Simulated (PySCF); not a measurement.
Gas-phase reaction: AlHCl₂ + Al ⇌ AlH + AlCl₂

Energies from PySCF (xtb for GFN2), thermal terms from the rigid-rotor harmonic-oscillator model, ideal gas at 1 bar. † marks an energy on the PBE0/def2-TZVP geometry and frequencies; other levels use their own. 6-31G* has spherical d functions here. Open shells (unrestricted): Al (multiplicity 2, electronic degeneracy 6), AlCl₂ (multiplicity 2); the rest are closed-shell singlets. GFN2 has no spin-polarisation term. Spin-orbit splitting is ignored; it lowers the true energy and changes the entropy of Al. B3LYP is the form with VWN-RPA correlation. AlHCl₂: computed as isolated molecules; such fragments, hydroxides, amides, oligomers or adducts are transient or little studied in the gas. The harmonic model lacks anharmonicity and excited electronic states, which grow with temperature; levels with a mode under 35 cm⁻¹ are left out.

ΔH° and ΔS° at 298 K: B3LYP/def2-TZVP† 45 kJ, 24 J/K; GFN2-xTB -43 kJ, 25 J/K; HF/6-31G* 56 kJ, 24 J/K; PBE/def2-TZVP† 41 kJ, 24 J/K.

With the heat capacities included, give log10 K (1 bar) at 800, 1000, 1200, 1600, 2000 K from B3LYP/def2-TZVP†, GFN2-xTB, HF/6-31G*, PBE/def2-TZVP†.


| T (K) | B3LYP/def2-TZVP† | GFN2-xTB | HF/6-31G* | PBE/def2-TZVP† |
|---|---|---|---|---|
| 800 | -1.7 | 4.0 | -2.4 | -1.5 |
| 1000 | -1.2 | 3.4 | -1.7 | -1.0 |
| 1200 | -0.8 | 3.0 | -1.3 | -0.6 |
| 1600 | -0.4 | 2.5 | -0.7 | -0.3 |
| 2000 | -0.2 | 2.2 | -0.4 | -0.1 |
